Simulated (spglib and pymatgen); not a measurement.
Space group P6₃/m (No. 176); a = b = 8.229 Å, c = 5.650 Å, α = β = 90.00°, γ = 120.00°

```json
[
 {"atom": "Ba", "site": "6h", "symmetry": "m..", "x": "0.3617", "y": "0.2666", "z": "0.2500"},
 {"atom": "Ru", "site": "2c", "symmetry": "-6..", "x": "0.3333", "y": "0.6667", "z": "0.2500"},
 {"atom": "N", "site": "6h", "symmetry": "m..", "x": "0.1190", "y": "0.4344", "z": "0.2500"}
]
```

Q: Generate every atomic position in the conventional cell.

A: 14 atoms, in fractional coordinates:

```
atom       x       y       z
----  ------  ------  ------
Ba    0.0951  0.3617  0.7500
Ba    0.2666  0.9049  0.7500
Ba    0.3617  0.2666  0.2500
Ba    0.6383  0.7334  0.7500
Ba    0.7334  0.0951  0.2500
Ba    0.9049  0.6383  0.2500
Ru    0.3333  0.6667  0.2500
Ru    0.6667  0.3333  0.7500
N     0.1190  0.4344  0.2500
N     0.3154  0.8810  0.2500
N     0.4344  0.3154  0.7500
N     0.5656  0.6846  0.2500
N     0.6846  0.1190  0.7500
N     0.8810  0.5656  0.7500
```

Coordinates from mp-1029537 of the Materials Project (computed, not measured). Worked out with spglib and pymatgen to 0.01 Å.
